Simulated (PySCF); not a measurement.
Gas-phase reaction: F2 + 2 C2F5 → 4 CF3

Computed with PySCF and rigid-rotor harmonic-oscillator thermochemistry at 1 bar. † marks an energy on the PBE0/def2-TZVP geometry and frequencies; other levels use their own. MP2 and CCSD(T) freeze the core. Open shells (unrestricted): C2F5 (multiplicity 2), CF3 (multiplicity 2); the rest are closed-shell singlets. C2F5: computed as isolated molecules; such fragments, hydroxides, amides, oligomers or adducts are transient or little studied in the gas. MP2 isn't extrapolated to the basis-set limit; its ΔH°(298 K) is -119.4 kJ in def2-SVP and -106.2 kJ in def2-TZVPP. CCSD(T) isn't extrapolated to the basis-set limit. The harmonic model lacks anharmonicity and excited electronic states, which grow with temperature; levels with a mode under 35 cm⁻¹ are left out. Internal rotation in C2F5 is treated as a harmonic vibration of one conformer, which makes the entropy rough.

ΔH° and ΔS° at 298 K: BLYP/def2-TZVP† -110 kJ, 175 J/K; CCSD(T)/def2-SVP† -95 kJ, 175 J/K; M06-2X/def2-TZVP† -107 kJ, 175 J/K; MP2/def2-TZVPP† -106 kJ, 175 J/K; PBE0/def2-SVP† -106 kJ, 175 J/K; PBE0/def2-TZVP -113 kJ, 175 J/K.

Question: With the heat capacities included, give log10 K (1 bar) at 500, 600, 1600, 1800, 2000 K from BLYP/def2-TZVP†, CCSD(T)/def2-SVP†, M06-2X/def2-TZVP†, MP2/def2-TZVPP†, PBE0/def2-SVP†, PBE0/def2-TZVP.

Answer: 
```json
[
 {"T (K)": "500", "BLYP/def2-TZVP†": "20.5", "CCSD(T)/def2-SVP†": "19.0", "M06-2X/def2-TZVP†": "20.2", "MP2/def2-TZVPP†": "20.1", "PBE0/def2-SVP†": "20.1", "PBE0/def2-TZVP": "20.8"},
 {"T (K)": "600", "BLYP/def2-TZVP†": "18.5", "CCSD(T)/def2-SVP†": "17.2", "M06-2X/def2-TZVP†": "18.2", "MP2/def2-TZVPP†": "18.2", "PBE0/def2-SVP†": "18.1", "PBE0/def2-TZVP": "18.7"},
 {"T (K)": "1600", "BLYP/def2-TZVP†": "11.8", "CCSD(T)/def2-SVP†": "11.4", "M06-2X/def2-TZVP†": "11.7", "MP2/def2-TZVPP†": "11.7", "PBE0/def2-SVP†": "11.7", "PBE0/def2-TZVP": "11.9"},
 {"T (K)": "1800", "BLYP/def2-TZVP†": "11.3", "CCSD(T)/def2-SVP†": "10.9", "M06-2X/def2-TZVP†": "11.2", "MP2/def2-TZVPP†": "11.2", "PBE0/def2-SVP†": "11.2", "PBE0/def2-TZVP": "11.4"},
 {"T (K)": "2000", "BLYP/def2-TZVP†": "10.9", "CCSD(T)/def2-SVP†": "10.5", "M06-2X/def2-TZVP†": "10.8", "MP2/def2-TZVPP†": "10.8", "PBE0/def2-SVP†": "10.8", "PBE0/def2-TZVP": "11.0"}
]
```
